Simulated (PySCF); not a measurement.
Gas-phase reaction: 2 InF3 + F2O → In2O + 4 F2

Computed with PySCF (xtb for GFN2) and rigid-rotor harmonic-oscillator thermochemistry at 1 bar. † marks an energy on the PBE0/def2-TZVP geometry and frequencies; other levels use their own. MP2 and CCSD(T) freeze the core. All species are closed-shell singlets. B3LYP is the form with VWN-RPA correlation. In: scalar-relativistic def2 core potential, no spin-orbit coupling. MP2 isn't extrapolated to the basis-set limit; its ΔH°(298 K) is 1465.2 kJ in def2-SVP and 1436.9 kJ in def2-TZVPP. CCSD(T) isn't extrapolated to the basis-set limit; its ΔH°(298 K) is 1346.8 kJ in def2-SVP and 1378.4 kJ in def2-TZVPP. The harmonic model lacks anharmonicity and excited electronic states, which grow with temperature; levels with a mode under 35 cm⁻¹ are left out. Soft modes under 120 cm⁻¹ make the harmonic entropy rough for In2O. Warning, large T1 diagnostic: In2O (CCSD(T)/def2-TZVPP†).

```json
[
 {"level": "B3LYP/def2-TZVP†", "ΔE electronic, kJ": "1359", "ΔH°(298 K), kJ": "1355", "ΔS°(298 K), J/K": "247", "ΔG°(1200 K), kJ": "1067"},
 {"level": "CCSD(T)/def2-SVP†", "ΔE electronic, kJ": "1350", "ΔH°(298 K), kJ": "1347", "ΔS°(298 K), J/K": "247", "ΔG°(1200 K), kJ": "1059"},
 {"level": "CCSD(T)/def2-TZVPP†", "ΔE electronic, kJ": "1382", "ΔH°(298 K), kJ": "1378", "ΔS°(298 K), J/K": "247", "ΔG°(1200 K), kJ": "1090"},
 {"level": "GFN2-xTB", "ΔE electronic, kJ": "1048", "ΔH°(298 K), kJ": "1044", "ΔS°(298 K), J/K": "199", "ΔG°(1200 K), kJ": "814"},
 {"level": "HF/def2-TZVP†", "ΔE electronic, kJ": "1532", "ΔH°(298 K), kJ": "1529", "ΔS°(298 K), J/K": "247", "ΔG°(1200 K), kJ": "1241"},
 {"level": "MP2/def2-SVP†", "ΔE electronic, kJ": "1469", "ΔH°(298 K), kJ": "1465", "ΔS°(298 K), J/K": "247", "ΔG°(1200 K), kJ": "1177"},
 {"level": "PBE0/def2-SVP†", "ΔE electronic, kJ": "1331", "ΔH°(298 K), kJ": "1328", "ΔS°(298 K), J/K": "247", "ΔG°(1200 K), kJ": "1039"},
 {"level": "r2SCAN/def2-TZVP†", "ΔE electronic, kJ": "1428", "ΔH°(298 K), kJ": "1425", "ΔS°(298 K), J/K": "247", "ΔG°(1200 K), kJ": "1137"},
 {"level": "ωB97M-V/def2-TZVP†", "ΔE electronic, kJ": "1421", "ΔH°(298 K), kJ": "1418", "ΔS°(298 K), J/K": "247", "ΔG°(1200 K), kJ": "1129"}
]
```
ΔH° is lowest at GFN2-xTB and highest at HF/def2-TZVP†. No reference value is set beside these.
